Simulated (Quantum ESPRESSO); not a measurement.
## Moments of TbRh3C from a parallel start

Wanted: the size of the moments of TbRh3C in the parallel state.

Program: Quantum ESPRESSO 7.5. Level of theory: PBE; plane waves with SSSP 1.3 efficiency PBE potentials, no spin-orbit coupling. Results are calculated unless marked as measured.

## Step 1: Set-up

The structure is cubic, space group Pm-3m (No. 221). Conventional cell: a = 4.155 Å, b = 4.155 Å, c = 4.155 Å, α = 90.00°, β = 90.00°, γ = 90.00°. Nearest to Tb lie 12 Rh at 2.94 Å. Rh has 2 C at 2.08 Å and 4 Tb at 2.94 Å and 8 Rh at 2.94 Å nearest. C has 6 Rh at 2.08 Å nearest. Farther neighbours are not listed.

The cell comes from Materials Project 2023-11-01, a database of computed structures, and need not be the stable phase.

## Step 2: Start 1: ferro +

The signs are those of the starting moments on the seeded atoms, the atoms that are given a moment.

Input file pw.in:

```
&CONTROL
  calculation = 'scf'
  prefix = 'pwscf'
  outdir = './tmp'
  pseudo_dir = './pseudo'
  disk_io = 'nowf'
  tprnfor = .true.
  tstress = .true.
/
&SYSTEM
  ibrav = 0
  nat = 5
  ntyp = 3
  ecutwfc = 60
  ecutrho = 400
  nbnd = 51
  occupations = 'smearing'
  smearing = 'fd'
  degauss = 0.00734986
  nspin = 2
  starting_magnetization(1) = 0.3158
  starting_magnetization(2) = 0
  starting_magnetization(3) = 0
/
&ELECTRONS
  conv_thr = 1d-08
  electron_maxstep = 150
  mixing_beta = 0.3
/
ATOMIC_SPECIES
Tb    158.9254 Tb.paw.z_19.atompaw.wentzcovitch.v1.2.upf
Rh    102.9055 Rh_ONCV_PBE-1.0.oncvpsp.upf
C      12.0110 C.pbe-n-kjpaw_psl.1.0.0.UPF
CELL_PARAMETERS angstrom
   4.1553645600    0.0000000000    0.0000000000
   0.0000000000    4.1553645600    0.0000000000
   0.0000000000    0.0000000000    4.1553645600
ATOMIC_POSITIONS crystal
Tb      0.0000000000    0.0000000000    0.0000000000
Rh      0.0000000000    0.5000000000    0.5000000000
Rh      0.5000000000    0.5000000000    0.0000000000
Rh      0.5000000000    0.0000000000    0.5000000000
C       0.5000000000    0.5000000000    0.5000000000
K_POINTS automatic
8 8 8 0 0 0
```

The run is started by

```console
> OMP_NUM_THREADS=1 mpirun -n 4 pw.x -nk 4 -in pw.in > pw.out
```

Log:

```text
Program PWSCF v.7.5 starts

     file Tb.paw.z_19.atompaw.wentzcovitch.v1.2.upf: wavefunction(s)  6S 0P 5D 0D 4F 0F renormalized
     file C.pbe-n-kjpaw_psl.1.0.0.UPF: wavefunction(s)  2S 2P renormalized
     Message from routine setup:
     using ibrav=0 with symmetry is DISCOURAGED, use correct ibrav instead

     K-points division:     npool     =       4
     Subspace diagonalization in iterative solution of the eigenvalue problem:

     G-vector sticks info
     --------------------
     sticks:   dense  smooth     PW     G-vecs:    dense   smooth      PW
     Sum        1941    1185    349                65117    30551    4945

     Using Slab Decomposition

     bravais-lattice index     =            0
     lattice parameter (alat)  =       7.8525  a.u.
     unit-cell volume          =     484.1991 (a.u.)^3
     number of atoms/cell      =            5
     number of atomic types    =            3
     number of electrons       =        74.00
     number of Kohn-Sham states=           51
     kinetic-energy cutoff     =      60.0000  Ry
     charge density cutoff     =     400.0000  Ry
     scf convergence threshold =      1.0E-08
     mixing beta               =       0.3000
     number of iterations used =            8  plain     mixing
     Exchange-correlation= SLA  PW   PBX  PBC
                           (   1   4   3   4   0   0   0)

     celldm(1)=   7.852501  celldm(2)=   0.000000  celldm(3)=   0.000000
     celldm(4)=   0.000000  celldm(5)=   0.000000  celldm(6)=   0.000000

     crystal axes: (cart. coord. in units of alat)
               a(1) = (   1.000000   0.000000   0.000000 )
               a(2) = (   0.000000   1.000000   0.000000 )
               a(3) = (   0.000000   0.000000   1.000000 )

     reciprocal axes: (cart. coord. in units 2 pi/alat)
               b(1) = (  1.000000  0.000000  0.000000 )
               b(2) = (  0.000000  1.000000  0.000000 )
               b(3) = (  0.000000  0.000000  1.000000 )

     PseudoPot. # 1 for Tb read from file:
     Tb.paw.z_19.atompaw.wentzcovitch.v1.2.upf
     Pseudo is Projector augmented-wave + core cor, Zval = 19.0
     Generated using ATOMPAW code
     Shape of augmentation charge: BESSEL
     Using radial grid of 1111 points,  8 beta functions with:
                l(1) =   0
                l(2) =   0
                l(3) =   1
                l(4) =   1
                l(5) =   2
                l(6) =   2
                l(7) =   3
                l(8) =   3
     Q(r) pseudized with 0 coefficients

     PseudoPot. # 2 for Rh read from file:
     Rh_ONCV_PBE-1.0.oncvpsp.upf
     Pseudo is Norm-conserving, Zval = 17.0
     Generated using ONCVPSP code by D. R. Hamann
     Using radial grid of 1442 points,  6 beta functions with:
                l(1) =   0
                l(2) =   0
                l(3) =   1
                l(4) =   1
                l(5) =   2
                l(6) =   2

     PseudoPot. # 3 for C  read from file:
     C.pbe-n-kjpaw_psl.1.0.0.UPF
     Pseudo is Projector augmented-wave + core cor, Zval =  4.0
     Generated using "atomic" code by A. Dal Corso  v.5.1
     Shape of augmentation charge: PSQ
     Using radial grid of 1073 points,  4 beta functions with:
                l(1) =   0
                l(2) =   0
                l(3) =   1
                l(4) =   1
     Q(r) pseudized with 0 coefficients

     atomic species   valence    mass     pseudopotential
     Tb               19.00   158.92540     Tb( 1.00)
     Rh               17.00   102.90550     Rh( 1.00)
     C                 4.00    12.01100     C ( 1.00)

     Starting magnetic structure
     atomic species   magnetization
     Tb              0.316
     Rh              0.000
     C               0.000

     48 Sym. Ops., with inversion, found

   Cartesian axes

     site n.     atom                  positions (alat units)
         1        Tb     tau(   1) = (   0.0000000   0.0000000   0.0000000  )
         2        Rh     tau(   2) = (   0.0000000   0.5000000   0.5000000  )
         3        Rh     tau(   3) = (   0.5000000   0.5000000   0.0000000  )
         4        Rh     tau(   4) = (   0.5000000   0.0000000   0.5000000  )
         5        C      tau(   5) = (   0.5000000   0.5000000   0.5000000  )

     number of k points=    35  Fermi-Dirac smearing, width (Ry)=  0.0073
                       cart. coord. in units 2pi/alat
        k(    1) = (   0.0000000   0.0000000   0.0000000), wk =   0.0019531
        k(    2) = (   0.0000000   0.0000000   0.1250000), wk =   0.0117188
        k(    3) = (   0.0000000   0.0000000   0.2500000), wk =   0.0117188
        k(    4) = (   0.0000000   0.0000000   0.3750000), wk =   0.0117188
        k(    5) = (   0.0000000   0.0000000  -0.5000000), wk =   0.0058594
        [... 30 further k-points ...]

     Dense  grid:    65117 G-vectors     FFT dimensions: (  50,  50,  50)

     Smooth grid:    30551 G-vectors     FFT dimensions: (  40,  40,  40)

     Check: negative core charge=   -0.000002
     Generating pointlists ...
     new r_m :   0.2917 (alat units)  2.2904 (a.u.) for type    1
     new r_m :   0.2063 (alat units)  1.6196 (a.u.) for type    2
     new r_m :   0.2063 (alat units)  1.6196 (a.u.) for type    3

     Initial potential from superposition of free atoms

     starting charge      73.9942, renormalised to      74.0000
     Starting wfcs are   66 randomized atomic wfcs
     Checking if some PAW data can be deallocated...

     Self-consistent Calculation

     iteration #  1     ecut=    60.00 Ry     beta= 0.30
     Davidson diagonalization with overlap
     ethr =  1.00E-02,  avg # of iterations =  4.6

     total energy              =   -1397.53754167 Ry
     estimated scf accuracy    <       1.48180621 Ry

     total magnetization       =     6.89 Bohr mag/cell
     absolute magnetization    =     7.06 Bohr mag/cell

     iteration #  2     ecut=    60.00 Ry     beta= 0.30
     Davidson diagonalization with overlap
     ethr =  2.00E-03,  avg # of iterations =  2.1

     total energy              =   -1396.90077346 Ry
     estimated scf accuracy    <      33.97849894 Ry

     total magnetization       =     0.76 Bohr mag/cell
     absolute magnetization    =     0.80 Bohr mag/cell

     iteration #  3     ecut=    60.00 Ry     beta= 0.30
     Davidson diagonalization with overlap
     ethr =  2.00E-03,  avg # of iterations =  2.0

     total energy              =   -1398.14530097 Ry
     estimated scf accuracy    <       0.94955214 Ry

     total magnetization       =     6.86 Bohr mag/cell
     absolute magnetization    =     7.07 Bohr mag/cell

     [... further iterations left out ...]

     iteration # 28     ecut=    60.00 Ry     beta= 0.30
     Davidson diagonalization with overlap
     ethr =  2.75E-09,  avg # of iterations =  3.6

     total energy              =   -1398.18394785 Ry
     estimated scf accuracy    <       0.00001094 Ry

     total magnetization       =     6.05 Bohr mag/cell
     absolute magnetization    =     6.07 Bohr mag/cell

     iteration # 29     ecut=    60.00 Ry     beta= 0.30
     Davidson diagonalization with overlap
     ethr =  2.75E-09,  avg # of iterations =  2.2

     total energy              =   -1398.18395126 Ry
     estimated scf accuracy    <       0.00000037 Ry

     total magnetization       =     6.05 Bohr mag/cell
     absolute magnetization    =     6.07 Bohr mag/cell

     iteration # 30     ecut=    60.00 Ry     beta= 0.30
     Davidson diagonalization with overlap
     ethr =  4.99E-10,  avg # of iterations =  1.6

     total energy              =   -1398.18395118 Ry
     estimated scf accuracy    <       0.00000038 Ry

     total magnetization       =     6.05 Bohr mag/cell
     absolute magnetization    =     6.07 Bohr mag/cell

     iteration # 31     ecut=    60.00 Ry     beta= 0.30
     Davidson diagonalization with overlap
     ethr =  4.99E-10,  avg # of iterations =  2.1

     Magnetic moment per site  (integrated on atomic sphere of radius R)
     atom   1 (R=0.292)  charge= 16.6289  magn=  5.9444
     atom   2 (R=0.206)  charge= 13.0511  magn=  0.0153
     atom   3 (R=0.206)  charge= 13.0511  magn=  0.0153
     atom   4 (R=0.206)  charge= 13.0511  magn=  0.0153
     atom   5 (R=0.206)  charge=  3.2467  magn= -0.0085

     End of self-consistent calculation

     [... lines left out ...]
     the Fermi energy is    20.3382 ev

!    total energy              =   -1398.18395140 Ry
     estimated scf accuracy    <          6.9E-09 Ry
     smearing contrib. (-TS)   =      -0.02175486 Ry
     internal energy E=F+TS    =   -1398.16219655 Ry

     The total energy is F=E-TS. E is the sum of the following terms:
     one-electron contribution =    -259.51065561 Ry
     hartree contribution      =     180.39609745 Ry
     xc contribution           =     -96.62613883 Ry
     ewald contribution        =    -742.39427682 Ry
     one-center paw contrib.   =    -480.02722273 Ry

     total magnetization       =     6.05 Bohr mag/cell
     absolute magnetization    =     6.07 Bohr mag/cell

     convergence has been achieved in  31 iterations

     Forces acting on atoms (cartesian axes, Ry/au):

     atom    1 type  1   force =     0.00000000    0.00000000    0.00000000
     atom    2 type  2   force =     0.00000000    0.00000000    0.00000000
     atom    3 type  2   force =     0.00000000    0.00000000    0.00000000
     atom    4 type  2   force =     0.00000000    0.00000000    0.00000000
     atom    5 type  3   force =     0.00000000    0.00000000    0.00000000

     Total force =     0.000000     Total SCF correction =     0.000000

     Computing stress (Cartesian axis) and pressure

          total   stress  (Ry/bohr**3)                   (kbar)     P=       27.90
   0.00018964   0.00000000   0.00000000           27.90        0.00        0.00
   0.00000000   0.00018964   0.00000000            0.00       27.90        0.00
   0.00000000   0.00000000   0.00018964            0.00        0.00       27.90

=------------------------------------------------------------------------------=
   JOB DONE.
=------------------------------------------------------------------------------=
```

Wall time 2.8 min (4 MPI ranks of Intel Xeon Platinum 8488C (Sapphire Rapids), shared host); peak memory 1.2 GiB.

Spin moment in the atom's sphere by atom:

| atom | spin moment in the atom's sphere (μB) |
| --- | --- |
| Tb1 | 5.94 |
| Rh2 | 0.02 |
| Rh3 | 0.02 |
| Rh4 | 0.02 |
| C5 | -0.01 |

This step gave:

```
smearing term TS       : 0.2960 eV
pressure               : 2.790 GPa
magnetization          : 6.049 μB
absolute magnetization : 6.072 μB
final state            : ferromagnetic
```

## Step 3: Run 2, typed as no spin polarisation

pw.in, as its differences from that of step 2:

```diff
@@ -15,3 +15,3 @@
   ecutrho = 400
-  nbnd = 51
+  nbnd = 48
   occupations = 'smearing'
@@ -19,6 +19,2 @@
   degauss = 0.00734986
-  nspin = 2
-  starting_magnetization(1) = 0.3158
-  starting_magnetization(2) = 0
-  starting_magnetization(3) = 0
 /
```

Log:

```text
[banner, memory and clock lines left out]
Program PWSCF v.7.5 starts

     file Tb.paw.z_19.atompaw.wentzcovitch.v1.2.upf: wavefunction(s)  6S 0P 5D 0D 4F 0F renormalized
     file C.pbe-n-kjpaw_psl.1.0.0.UPF: wavefunction(s)  2S 2P renormalized
     Message from routine setup:
     using ibrav=0 with symmetry is DISCOURAGED, use correct ibrav instead

     bravais-lattice index     =            0
     lattice parameter (alat)  =       7.8525  a.u.
     unit-cell volume          =     484.1991 (a.u.)^3
     number of atoms/cell      =            5
     number of atomic types    =            3
     number of electrons       =        74.00
     number of Kohn-Sham states=           48
     kinetic-energy cutoff     =      60.0000  Ry
     charge density cutoff     =     400.0000  Ry
     scf convergence threshold =      1.0E-08
     mixing beta               =       0.3000
     number of iterations used =            8  plain     mixing
     Exchange-correlation= SLA  PW   PBX  PBC
                           (   1   4   3   4   0   0   0)

     celldm(1)=   7.852501  celldm(2)=   0.000000  celldm(3)=   0.000000
     celldm(4)=   0.000000  celldm(5)=   0.000000  celldm(6)=   0.000000

     crystal axes: (cart. coord. in units of alat)
               a(1) = (   1.000000   0.000000   0.000000 )
               a(2) = (   0.000000   1.000000   0.000000 )
               a(3) = (   0.000000   0.000000   1.000000 )

     reciprocal axes: (cart. coord. in units 2 pi/alat)
               b(1) = (  1.000000  0.000000  0.000000 )
               b(2) = (  0.000000  1.000000  0.000000 )
               b(3) = (  0.000000  0.000000  1.000000 )

     PseudoPot. # 1 for Tb read from file:
     Tb.paw.z_19.atompaw.wentzcovitch.v1.2.upf
     Pseudo is Projector augmented-wave + core cor, Zval = 19.0

     PseudoPot. # 2 for Rh read from file:
     Rh_ONCV_PBE-1.0.oncvpsp.upf
     Pseudo is Norm-conserving, Zval = 17.0

     PseudoPot. # 3 for C  read from file:
     C.pbe-n-kjpaw_psl.1.0.0.UPF
     Pseudo is Projector augmented-wave + core cor, Zval =  4.0

     atomic species   valence    mass     pseudopotential
     Tb               19.00   158.92540     Tb( 1.00)
     Rh               17.00   102.90550     Rh( 1.00)
     C                 4.00    12.01100     C ( 1.00)

     48 Sym. Ops., with inversion, found

   Cartesian axes

     site n.     atom                  positions (alat units)
         1        Tb     tau(   1) = (   0.0000000   0.0000000   0.0000000  )
         2        Rh     tau(   2) = (   0.0000000   0.5000000   0.5000000  )
         3        Rh     tau(   3) = (   0.5000000   0.5000000   0.0000000  )
         4        Rh     tau(   4) = (   0.5000000   0.0000000   0.5000000  )
         5        C      tau(   5) = (   0.5000000   0.5000000   0.5000000  )

     number of k points=    35  Fermi-Dirac smearing, width (Ry)=  0.0073
                       cart. coord. in units 2pi/alat
        k(    1) = (   0.0000000   0.0000000   0.0000000), wk =   0.0039062
        k(    2) = (   0.0000000   0.0000000   0.1250000), wk =   0.0234375
        k(    3) = (   0.0000000   0.0000000   0.2500000), wk =   0.0234375
        k(    4) = (   0.0000000   0.0000000   0.3750000), wk =   0.0234375
        k(    5) = (   0.0000000   0.0000000  -0.5000000), wk =   0.0117188
        [... 30 further k-points ...]

     Dense  grid:    65117 G-vectors     FFT dimensions: (  50,  50,  50)

     Smooth grid:    30551 G-vectors     FFT dimensions: (  40,  40,  40)

     Check: negative core charge=   -0.000002

     Initial potential from superposition of free atoms

     starting charge      73.9942, renormalised to      74.0000
     Starting wfcs are   66 randomized atomic wfcs
     Checking if some PAW data can be deallocated...

     Self-consistent Calculation

     iteration #  1     ecut=    60.00 Ry     beta= 0.30
     Davidson diagonalization with overlap
     ethr =  1.00E-02,  avg # of iterations =  2.6

     Threshold (ethr) on eigenvalues was too large:
     Diagonalizing with lowered threshold

     Davidson diagonalization with overlap
     ethr =  3.87E-04,  avg # of iterations =  3.5

     total energy              =   -1397.64710660 Ry
     estimated scf accuracy    <       0.26221144 Ry

     iteration #  2     ecut=    60.00 Ry     beta= 0.30
     Davidson diagonalization with overlap
     ethr =  3.54E-04,  avg # of iterations =  4.0

     total energy              =   -1397.33152953 Ry
     estimated scf accuracy    <      23.93238608 Ry

     [... further iterations left out ...]

     iteration # 14     ecut=    60.00 Ry     beta= 0.30
     Davidson diagonalization with overlap
     ethr =  1.35E-11,  avg # of iterations =  4.1

     total energy              =   -1397.78033526 Ry
     estimated scf accuracy    <       0.00000001 Ry

     iteration # 15     ecut=    60.00 Ry     beta= 0.30
     Davidson diagonalization with overlap
     ethr =  1.35E-11,  avg # of iterations =  1.4

     End of self-consistent calculation

     [... lines left out ...]
     the Fermi energy is    19.9483 ev

!    total energy              =   -1397.78033525 Ry
     estimated scf accuracy    <          5.4E-09 Ry
     smearing contrib. (-TS)   =      -0.06853969 Ry
     internal energy E=F+TS    =   -1397.71179556 Ry

     The total energy is F=E-TS. E is the sum of the following terms:
     one-electron contribution =    -260.43362469 Ry
     hartree contribution      =     181.41958379 Ry
     xc contribution           =     -95.93820050 Ry
     ewald contribution        =    -742.39427682 Ry
     one-center paw contrib.   =    -480.36527733 Ry

     convergence has been achieved in  15 iterations

     Forces acting on atoms (cartesian axes, Ry/au):

     atom    1 type  1   force =     0.00000000    0.00000000    0.00000000
     atom    2 type  2   force =     0.00000000    0.00000000    0.00000000
     atom    3 type  2   force =     0.00000000    0.00000000    0.00000000
     atom    4 type  2   force =     0.00000000    0.00000000    0.00000000
     atom    5 type  3   force =     0.00000000    0.00000000    0.00000000

     Total force =     0.000000     Total SCF correction =     0.000000

     Computing stress (Cartesian axis) and pressure

          total   stress  (Ry/bohr**3)                   (kbar)     P=       27.58
   0.00018746   0.00000000   0.00000000           27.58        0.00        0.00
   0.00000000   0.00018746   0.00000000            0.00       27.58        0.00
   0.00000000   0.00000000   0.00018746            0.00        0.00       27.58
```

Elapsed: 46 s, on 4 MPI ranks; peak memory 1 GiB; 3 min of CPU time.

This step gave:

```yaml
smearing_term_ts: 0.9325 eV
pressure: 2.758 GPa
final_state: non-magnetic (no spin polarisation)
```

## Step 4: Energies of the orders

An order is kept where moments of 0.15 μB or more survive with the typed signs; meshes match where a doubled cell samples the same k points as the first cell.

Orders:

| start | final state | typed order kept | energy over the lowest (meV a seeded atom) | largest site moment (μB) | net moment (μB a cell of the first run) | mesh matched | CPU time (s) |
| --- | --- | --- | --- | --- | --- | --- | --- |
| ferro + | ferromagnetic | yes | 0 | 5.944 | 6.049 | yes | 664.1 |
| no spin polarisation | non-magnetic | - | 5491 | 0 | 0 | yes | 182.2 |

## Step 5: Summary of results

```yaml
state_found: ferromagnetic (from ferro +)
largest_site_moment: 5.94 μB
state_without_moments: 5491 meV a seeded atom higher
```

What this shows: No opposed start was run, so this says nothing of the order that the crystal takes. Open 4f shells have many stationary orbital fillings, so the state need not be the lowest, and spin-only moments miss the orbital part. Without a U the 4f states are treated as itinerant, which they seldom are. Energies are free energies at an electronic temperature of 1160 K, which lowers moments and differences where the moments are itinerant.

[Logs and program files are shortened in this print: banners, set-up blocks, solver, clock and traceback lines can be left out without a mark of their own.]

[Logs are printed without paths, hosts, clocks, repeated set-up lines and the standing remarks that a program may print on its own settings, such as how far it seeks lower states.]

[Hosts, paths, dates, database ids (printed as entryN), source tags and the programs' standing remarks are cut or masked in the printed files.]

[Where a cell is said to come from a database of computed structures, the database is the Materials Project.]
